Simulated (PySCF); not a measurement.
Gas-phase reaction: SnF₄ + 3 HF = SnH₃F + 6 F

Energies from PySCF (xtb for GFN2), thermal terms from the rigid-rotor harmonic-oscillator model, ideal gas at 1 bar. † marks an energy on the PBE0/def2-TZVP geometry and frequencies; other levels use their own. Open shells (unrestricted): F (multiplicity 2, electronic degeneracy 6); the rest are closed-shell singlets. GFN2 has no spin-polarisation term. Spin-orbit splitting is ignored; it lowers the true energy and changes the entropy of F. B3LYP is the form with VWN-RPA correlation. Sn: scalar-relativistic def2 core potential, no spin-orbit coupling. SnH₃F: computed as isolated molecules; such fragments, hydroxides, amides, oligomers or adducts are transient or little studied in the gas. The harmonic model lacks anharmonicity and excited electronic states, which grow with temperature; levels with a mode under 35 cm⁻¹ are left out.

```csv
level,"ΔE electronic, kJ","ΔH°(298 K), kJ","ΔS°(298 K), J/K","ΔG°(1000 K), kJ"
B3LYP/def2-TZVP†,2145,2111,382,1722
GFN2-xTB,1796,1767,348,1414
PBE0/def2-TZVP,2138,2104,382,1715
r2SCAN/def2-TZVP†,2182,2149,382,1760
LDA/def2-TZVP†,2643,2609,382,2221
ωB97X-V/def2-TZVP†,2171,2138,382,1749
```
ΔH° is lowest at GFN2-xTB and highest at LDA/def2-TZVP†. No reference value is set beside these.
